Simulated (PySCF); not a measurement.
SMILES CC(C)(C)CC(=O)O (GFN2-xTB optimised geometry):

```
20

C      1.241     0.669    -1.116
C      0.726    -0.243     0.000
C      1.246     0.244     1.352
C      1.204    -1.675    -0.250
C     -0.821    -0.243     0.000
C     -1.390     1.150     0.000
O     -1.356     1.935     0.910
O     -1.969     1.447    -1.173
H      2.321     0.577    -1.210
H      0.788     0.405    -2.069
H      1.008     1.709    -0.900
H      0.975    -0.455     2.140
H      2.330     0.334     1.330
H      0.822     1.214     1.597
H      0.804    -2.351     0.502
H      0.886    -2.023    -1.231
H      2.290    -1.720    -0.207
H     -1.174    -0.758     0.895
H     -1.189    -0.759    -0.887
H     -2.321     2.351    -1.160
```

Calculation: PBE/def2-SVP (PySCF 2.14.0).

Q: What are the frontier orbital energies and the dipole moment?

A: HOMO-2 -7.76 eV, HOMO-1 -7.42 eV, HOMO -6.01 eV, LUMO -0.67 eV, LUMO+1 0.67 eV; dipole moment 1.48 D.

Meta-Löwdin charges at PBE/def2-SVP: C1 -0.31, C2 0.09, C3 -0.31, C4 -0.30, C5 -0.23, C6 0.47, O7 -0.42, O8 -0.41, H9 0.10, H10 0.10, H11 0.10, H12 0.09, H13 0.09, H14 0.11, H15 0.10, H16 0.10, H17 0.10, H18 0.12, H19 0.11, H20 0.32.
